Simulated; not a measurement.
A geometry relaxed with CAM-B3LYP-D3(BJ)/def2-TZVP, charge 0, multiplicity 1:

```xyz
16

C     -2.3606    -0.3252    -0.5317
C     -1.1597    -0.1484     0.3839
H      0.0678     0.8768    -1.0467
H      1.2198     1.0522     1.2076
H     -2.4820     0.5372    -1.1900
H     -2.2448    -1.2072    -1.1646
H      0.3045    -0.8505    -1.0201
H     -1.3136     0.7224     1.0285
H      1.4524    -0.6475     1.2290
C      0.1492     0.0182    -0.3731
H     -3.2845    -0.4427     0.0354
C      1.3639     0.1982     0.5295
B      2.7524     0.3654    -0.1363
H     -1.0786    -1.0090     1.0549
H      3.7198     0.5262     0.5449
H      2.8938     0.3338    -1.3222
```

Task: Write the SMILES of this molecule.

Result: `BCCCC`
